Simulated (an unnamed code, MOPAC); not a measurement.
Species: AlCl2 (charge +1, singlet). SMILES of the parent species: [Al]([Cl])[Cl]

Atoms: Al1, Cl2, Cl3. Bonds: Al1-Cl2, Al1-Cl3.

Bond lengths (Å) and angles (degrees) optimised at PM3 with MOPAC; MNDO with MOPAC; PBE/6-31G* with the unnamed code, each started from the B3LYP-D3(BJ)/def2-TZVP structure (unnamed code) of the last column. A row stands for all coordinates that are equal there. 6-31G* holds six Cartesian d functions. No wavenumbers were computed at MNDO, PBE/6-31G*, so these may be saddle points.

| coordinate | PM3 | MNDO | PBE/6-31G* | B3LYP-D3(BJ)/def2-TZVP |
|---|---|---|---|---|
| Al1-Cl2 | 1.845 | 1.994 | 2.021 | 2.003 |
| Cl2-Al1-Cl3 | 180.0 | 180.0 | 180.0 | 180.0 |

Mean signed difference of all 2 bond lengths from B3LYP-D3(BJ)/def2-TZVP: PM3 -0.158 Å, MNDO -0.009 Å, PBE/6-31G* 0.018 Å.
